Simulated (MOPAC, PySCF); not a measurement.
C$_{4}$H$_{8}$BN, SMILES `BC(=C)/C=C\N`, neutral singlet in the gas phase. 

Cartesian coordinates (Å):
```xyz
14

B     -0.8821     1.1241    -0.8556
C     -0.8544    -0.2229    -0.1120
C     -2.0891    -0.7772    -0.0302
C      0.2499    -0.8155     0.6227
C      1.5518    -0.4702     0.6080
N      2.1716     0.5127    -0.1113
H     -1.7890     1.3586    -1.5992
H     -0.0786     2.0002    -0.6820
H     -2.9192    -0.3819    -0.6026
H     -2.3007    -1.6194     0.6262
H      0.0113    -1.6864     1.2257
H      2.2376    -1.0708     1.1978
H      1.6037     1.2573    -0.4781
H      3.0873     0.7914     0.1905
```
Charge 0, spin multiplicity 1.

All levels are single points at this geometry (PBE0-D4/def2-TZVP); Pople sets use spherical d functions. Orbital energies aren't observables, and empty levels follow the basis.

HF/STO-3G in PySCF gives HOMO (eV) = -5.64.

Q: Estimate the HOMO (eV) from each of these levels: PBE0-D4/def2-TZVP in PySCF; HF/3-21G in PySCF; HF/6-31G* in PySCF; PM3 in MOPAC; PM7 in MOPAC.

A: 
```csv
level,HOMO (eV)
PBE0-D4/def2-TZVP in PySCF,-5.69
HF/3-21G in PySCF,-7.47
HF/6-31G* in PySCF,-7.48
PM3 in MOPAC,-8.02
PM7 in MOPAC,-8.21
```
